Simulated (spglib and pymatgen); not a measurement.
Simulated powder pattern, Cu Kα1, λ = 1.54056 Å (kinematic, ideal powder, no thermal factors, no anomalous dispersion; the 14 strongest lines at most, above 1 %, up to 2θ = 90°):

```csv
2θ (°),I/Imax (%)
23.76,26
35.37,33
36.34,100
36.82,17
44.70,38
51.25,7.1
51.98,9.8
58.25,15
59.25,16
65.07,12
66.02,18
70.93,7.7
76.88,22
77.17,7.5
```

Q: To which candidate does the pattern belong?
A) Sm(PRu)2, I4/mmm (No. 139), a = b = 4.0510 Å, c = 9.7548 Å, α = β = γ = 90.00°
B) SmB2Ru3, P6/mmm (No. 191), a = b = 5.5144 Å, c = 3.0275 Å, α = β = 90.00°, γ = 120.00°
C) Sm2Ge2Ru, C2/m (No. 12), a = 11.0264 Å, b = 4.3213 Å, c = 10.4201 Å, α = γ = 90.00°, β = 119.14°
D) SmCuP2, I4/mmm (No. 139), a = b = 3.7599 Å, c = 19.8939 Å, α = β = γ = 90.00°

A: A, Sm(PRu)2, I4/mmm (No. 139), a = b = 4.0510 Å, c = 9.7548 Å, α = β = γ = 90.00°

Other candidates: SmB2Ru3, DFT-relaxed, Materials Project mp-3467; SmCuP2, DFT-relaxed, Materials Project mp-8287; Sm2Ge2Ru, DFT-relaxed, Materials Project mp-22044.

Structure: Materials Project mp-12059, relaxed with DFT. (spglib and pymatgen; tolerance 0.01 Å.)
